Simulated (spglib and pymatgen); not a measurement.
This cell was written in a non-standard basis with a shifted origin.

```
CELL_PARAMETERS angstrom
      0.00000    -5.92870     0.00000
      5.92870     0.00000     0.00000
      0.00000     0.00000     5.92870
ATOMIC_POSITIONS crystal
  Ni 0.72598 0.62684 0.59347
  Ni 0.22598 0.59376 0.12655
  Ni 0.19290 0.12684 0.62655
  Ni 0.69290 0.09376 0.09347
  S  0.82863 0.99111 0.72920
  S  0.59025 0.72949 0.22920
  S  0.32863 0.22949 0.99082
  S  0.09025 0.49111 0.49082
  Sb 0.08160 0.98246 0.23785
  Sb 0.58160 0.23814 0.48217
  Sb 0.33728 0.73814 0.73785
  Sb 0.83728 0.48246 0.98217
```

**Question.** Reduce this cell to its standard setting and name the space group.

**Answer.** Cubic, point group 23, Pearson symbol cP12; the primitive cell holds 12 atoms. Sites, in one of the equivalent choices of origin:

Space group P2₁3 (No. 198); a = b = c = 5.929 Å, α = β = γ = 90.00°

```
atom  site  symmetry       x       y       z
----  ----  --------  ------  ------  ------
Ni      4a       .3.  0.0165  0.0165  0.0165
Sb      4a       .3.  0.3722  0.3722  0.3722
S       4a       .3.  0.6192  0.6192  0.6192
```

The structure is the DFT-relaxed one (GGA, GGA+U or r2SCAN) of Materials Project entry mp-3679. Analysis: spglib and pymatgen, 0.01 Å.
